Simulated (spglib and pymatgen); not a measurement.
Space group C2/m (No. 12); a = 5.1595 Å, b = 8.4037 Å, c = 5.2241 Å, α = γ = 90.00°, β = 108.24°

| atom | site | symmetry | x | y | z |
|---|---|---|---|---|---|
| Li | 4h | 2 | 0.5000 | 0.1619 | 0.5000 |
| Li | 2c | 2/m | 0.5000 | 0.5000 | 0.5000 |
| Li | 2b | 2/m | 0.0000 | 0.5000 | 0.0000 |
| Mo | 4g | 2 | 0.0000 | 0.1418 | 0.0000 |
| O | 8j | 1 | 0.2559 | 0.3271 | 0.2239 |
| O | 4i | m | 0.2591 | 0.0000 | 0.2713 |

Question: With the formal charges Li +1, Mo +4, O -2, give the electrostatic site potentials and the Ewald energy per formula unit.

Answer: Ewald energy -166.28 eV per Li2MoO3 (-16044 kJ/mol). Potentials: Li (4h) -18.76 V, Li (2c) -16.20 V, Li (2b) -14.30 V, Mo (4g) -37.61 V, O (8j) 24.23 V, O (4i) 25.59 V (zero of potential: the cell average). This is the point-charge term alone, without repulsion, polarisation or covalency.

Coordinates from mp-35975 of the Materials Project (computed, not measured). By spglib and pymatgen, symprec 0.01 Å.
